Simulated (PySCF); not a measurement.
Excitations are Tamm–Dancoff values on a coarser integration grid. The basis has no diffuse functions, so Rydberg states are missing or too high.

Cartesian coordinates (Å):
SMILES: NC(O)=C=O
```xyz
8

N      1.0927    -0.2772    -0.2708
C     -0.2403    -0.1088     0.1156
O     -1.0682    -1.2027     0.2424
C     -0.7089     1.0817     0.4341
O     -1.0743     2.1513     0.7108
H      1.7814    -0.3014     0.4669
H      1.4017     0.2529    -1.0690
H     -1.1841    -1.5958    -0.6300
```
Charge 0, spin multiplicity 1.

Q: Predict the HOMO–LUMO gap, S1 oscillator strength and T1 excitation (TDA) from PySCF with PBE0-D4/def2-TZVP.

A: 
```
Quantity                  Value
----------------------  -------
HOMO–LUMO gap           5.16 eV
S1 oscillator strength    0.001
T1 excitation (TDA)     2.57 eV
```
